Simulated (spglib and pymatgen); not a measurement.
Space group Cmcm (No. 63); a = 3.953 Å, b = 10.133 Å, c = 5.624 Å, α = 90.00°, β = 90.00°, γ = 90.00°

```csv
atom,site,symmetry,x,y,z
Tm,4c,m2m,0.0000,0.6954,0.2500
Al,4a,2/m..,0.0000,0.0000,0.0000
Si,4c,m2m,0.0000,0.3998,0.2500
```

Task: How many optical modes are there at Γ, of which symmetry, and which show in IR and Raman spectra?

Result: Point group mmm, 6 atoms in the primitive cell, 18 modes. Γ = 2Ag + 2B1g + 2B3g + Au + 4B1u + 4B2u + 3B3u. Acoustic: B1u + B2u + B3u. IR active: 3B1u + 3B2u + 2B3u. Raman active: 2Ag + 2B1g + 2B3g. Silent: Au. (Labels as in phonopy's character tables, standard setting.)

The structure is the DFT-relaxed one (GGA, GGA+U or r2SCAN) of Materials Project entry mp-571506. By spglib and pymatgen, symprec 0.01 Å.
